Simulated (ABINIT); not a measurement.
**Input and output of a self-consistent single point for ScAu2 (P1, 3 atoms in the cell) (ABINIT)**

Level of theory: LDA (PW92), PAW (JTH v2.0 LDA PAW) (plane waves; ABINIT).

Input as run:

```
# ScAu2, JTH v2.0 LDA PAW
pp_dirpath "./"
pseudos "Sc.LDA_PW-JTH.xml, Au.LDA_PW-JTH.xml"
acell 9.5500591502 9.5500591502 9.5500591502
rprim
        -0.3506548142    0.3506548142    0.8683791813
         0.3506548142   -0.3506548142    0.8683791813
         0.3506548142    0.3506548142   -0.8683791813
natom 3
ntypat 2
znucl 21 79
typat 1 2 2
xcart
         0.0234949999    0.0133750042    0.0137499143
         3.3579163704    3.3335841770    2.6512621208
         3.3161404121    3.3505859037   -2.6650203282
ecut 816 eV
pawecutdg 1633 eV
pawxcdev 0
ixc 7
occopt 3
tsmear 0.1 eV
nband 23
kptopt 1
ngkpt 6 6 7
nshiftk 1
shiftk 0 0 0
nstep 80
tolvrs 1.0e-11
prtwf 0
prtden 0
prtvol 1
enunit 2
```

The program printed (abridged):

```
 Symmetries : space group P1 (#  1); Bravais aP (primitive triclinic)

 -outvars: echo values of preprocessed input variables --------
            acell      9.5500591502E+00  9.5500591502E+00  9.5500591502E+00 Bohr
             ecut      2.99874495E+01 Hartree
           enunit           2
              ixc           7
         kptrlatt        6    0    0      0    6    0      0    0    7
          kptrlen      4.44432688E+01
            natom           3
            nband          23
            ngfft          48      48      48
          ngfftdg          72      72      72
             nkpt         128
            nstep          80
             nsym           1
           ntypat           2
           occopt           3
        pawecutdg      6.00116484E+01 Hartree
         pawxcdev           0
            rprim     -3.5065481420E-01  3.5065481420E-01  8.6837918130E-01
                       3.5065481420E-01 -3.5065481420E-01  8.6837918130E-01
                       3.5065481420E-01  3.5065481420E-01 -8.6837918130E-01
          spgroup           1
           tolvrs      1.00000000E-11
           tsmear      3.67493254E-03 Hartree
            typat      1  2  2
           useylm           1
             xred      2.8259999978E-03  4.3370000002E-03  5.5049999958E-03
                       6.5757999999E-01  6.6121299999E-01  9.9909699997E-01
                       3.3959299998E-01  3.3444999998E-01  9.9539799998E-01
            znucl       21.00000   79.00000

== DATASET  1 ==================================================================

 Exchange-correlation functional for the present dataset will be:
  LDA: Perdew-Wang 92 LSD fit to Ceperley-Alder data - ixc=7
 Citation for XC functional:
  J.P.Perdew and Y.Wang, PRB 45, 13244 (1992)

 Real(R)+Recip(G) space primitive vectors, cartesian coordinates (Bohr,Bohr^-1):
 R(1)= -3.3487742  3.3487742  8.2930725  G(1)=  0.0000000  0.1493084  0.0602913
 R(2)=  3.3487742 -3.3487742  8.2930725  G(2)=  0.1493084  0.0000000  0.0602913
 R(3)=  3.3487742  3.3487742 -8.2930725  G(3)=  0.1493084  0.1493084  0.0000000
 Unit cell volume ucvol=  3.7200364E+02 bohr^3
 Angles (23,13,12)=  1.38945257E+02  1.38945257E+02  5.94583345E+01 degrees

 Coarse grid specifications (used for wave-functions):

 getcut: wavevector=  0.0000  0.0000  0.0000  ngfft=  48  48  48
         ecut(hartree)=     29.987   => boxcut(ratio)=   2.03901

 Fine grid specifications (used for densities):

 getcut: wavevector=  0.0000  0.0000  0.0000  ngfft=  72  72  72
         ecut(hartree)=     60.012   => boxcut(ratio)=   2.16204

   2.75389600E+03                                ecore*ucvol(ha*bohr**3)

 newkpt: prtvol=0 or 1, do not print more k-points.
_setup2: Arith. and geom. avg. npw (full set) are    2918.401    2918.392

--- !BeginCycle
solver: {iscf: 17, nstep: 80, nline: 4, wfoptalg: 10, }
tolerances: {tolvrs: 1.00E-11, }
...

     iter   Etot(hartree)      deltaE(h)  residm     nres2
 ETOT  1  -114.24131240064    -1.142E+02 2.955E+00 2.702E+02
 ETOT  2  -116.00960987041    -1.768E+00 3.920E-01 1.862E+02
 ETOT  3  -115.87660530809     1.330E-01 9.742E-02 3.882E+01
 ETOT  4  -115.85025664760     2.635E-02 9.974E-02 1.877E+01
 ETOT  5  -115.84103318776     9.223E-03 2.580E-02 8.175E+00
 ETOT  6  -115.83069310377     1.034E-02 3.331E-02 2.912E+00
   [... 31 lines left out ...]
 ETOT 38  -115.83398560904    -3.837E-13 4.055E-05 3.915E-11
 ETOT 39  -115.83398560904     8.527E-13 2.419E-05 6.289E-11
 ETOT 40  -115.83398560904    -7.248E-13 3.983E-05 5.533E-11
 ETOT 41  -115.83398560904     3.553E-13 2.307E-05 2.734E-11
 ETOT 42  -115.83398560904    -3.553E-13 3.876E-05 9.016E-12

 At SCF step   42       nres2   =  9.02E-12 < tolvrs=  1.00E-11 =>converged.

 Cartesian components of stress tensor (hartree/bohr^3)
  sigma(1 1)=  2.48429902E-04  sigma(3 2)= -1.82168407E-06
  sigma(2 2)=  2.47674893E-04  sigma(3 1)= -3.77349922E-08
  sigma(3 3)=  2.71347123E-04  sigma(2 1)=  8.25345239E-07

 ----iterations are completed or convergence reached----

 reduced coordinates (array xred) for    3 atoms
       0.002825999998      0.004337000000      0.005504999996
       0.657579999994      0.661212999985      0.999096999972
       0.339592999984      0.334449999983      0.995397999980
 cartesian forces (eV/Angstrom) at end:
    1     -0.09099599915009    -0.05223391684390    -0.05942197610324
    2     -0.00581780570963     0.04689994218307     0.30981397856095
    3      0.09681380485972     0.00533397466083    -0.25039200245771
 frms,max,avg= 1.4331601E-01 3.0981398E-01  -3.818E-05  1.401E-04  6.497E-05 e/A
 length scales=  9.550059150200  9.550059150200  9.550059150200 bohr
              =  5.053673642972  5.053673642972  5.053673642972 angstroms
 Fermi (or HOMO) energy (hartree) =   0.29026   Average Vxc (hartree)=  -0.41744
 Eigenvalues (hartree) for nkpt= 128  k points:
 kpt#   1, nband= 23, wtk=  0.00397, kpt=  0.0000  0.0000  0.0000 (reduced coord)
  -1.52248   -0.74665   -0.74594   -0.74579   -0.02966    0.08127    0.09651    0.10541
   0.10544    0.11729    0.12872    0.12897    0.13063    0.13071    0.16960    0.25753
   0.33228    0.33672    0.33702    0.37818    0.39029    0.49645    0.63747
      occupation numbers for kpt#   1
   2.00000    2.00000    2.00000    2.00000    2.00000    2.00000    2.00000    2.00000
   2.00000    2.00000    2.00000    2.00000    2.00000    2.00000    2.00000    1.99973
   0.00002    0.00001    0.00001    0.00000    0.00000    0.00000    0.00000
 prteigrs : prtvol=0 or 1, do not print more k-points.

 Fermi (or HOMO) energy (eV) =   7.89829   Average Vxc (eV)= -11.35916
 Eigenvalues (   eV  ) for nkpt= 128  k points:
 kpt#   1, nband= 23, wtk=  0.00397, kpt=  0.0000  0.0000  0.0000 (reduced coord)
 -41.42882  -20.31733  -20.29814  -20.29391   -0.80711    2.21151    2.62617    2.86845
   2.86908    3.19169    3.50278    3.50956    3.55467    3.55687    4.61507    7.00766
   9.04178    9.16271    9.17070   10.29087   10.62025   13.50913   17.34637
 prteigrs : prtvol=0 or 1, do not print more k-points.

--- !EnergyTerms
comment             : Components of total free energy in Hartree
kinetic             :  2.41967778707747E+01
hartree             :  1.73706290593178E+01
xc                  : -9.23703244718633E+00
Ewald energy        : -1.04900627085628E+02
psp_core            :  7.40287377141108E+00
local_psp           : -6.35981968786400E+01
spherical_terms     :  1.29327013795059E+01
internal            : -1.15832874330445E+02
'-kT*entropy'       : -1.11172778332301E-03
total_energy        : -1.15833986058228E+02
total_energy_eV     : -3.15200305866434E+03
...

-Cartesian components of stress tensor (GPa)         [Pressure= -7.5264E+00 GPa]
- sigma(1 1)=  7.30905884E+00  sigma(3 2)= -5.35957868E-02
- sigma(2 2)=  7.28684569E+00  sigma(3 1)= -1.11020161E-03
- sigma(3 3)=  7.98330664E+00  sigma(2 1)=  2.42824912E-02

 Calculation completed.
```

The run converged in 42 iterations.

The starting cell comes from a database of computed structures (which also holds hypothetical and non-ambient phases and stackings), without a prior relaxation at this level. Its atoms were displaced at random from the sites of space group no. 139. With a pressure of about -8 GPa the cell is away from its equilibrium volume at this level.

Cost on one core of a shared machine: roughly 10 min.
